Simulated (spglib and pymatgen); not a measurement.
**GeSe in Fm-3m**

Space group Fm-3m (No. 225); a = b = c = 5.617 Å, α = β = γ = 90.00°

```tsv
atom	site	symmetry	x	y	z
Ge	4a	m-3m	0.0000	0.0000	0.0000
Se	4b	m-3m	0.5000	0.5000	0.5000
```

The cell is strained by -3 % along [111]; perpendicular directions and fractional coordinates are kept.

Q: Give the symmetry of the changed crystal and its independent sites.

A: Trigonal, point group -3m (order 12, from 48), Pearson symbol hR2. Sites in one of the equivalent settings:

Space group R-3m, hexagonal axes (No. 166); a = b = 3.972 Å, c = 9.437 Å, α = β = 90.00°, γ = 120.00°

```tsv
atom	site	symmetry	x	y	z
Ge	3a	-3m	0.0000	0.0000	0.0000
Se	3b	-3m	0.0000	0.0000	0.5000
```

The structure is the DFT-relaxed one (GGA, GGA+U or r2SCAN) of Materials Project entry mp-10759. Analysis: spglib and pymatgen, 0.01 Å.
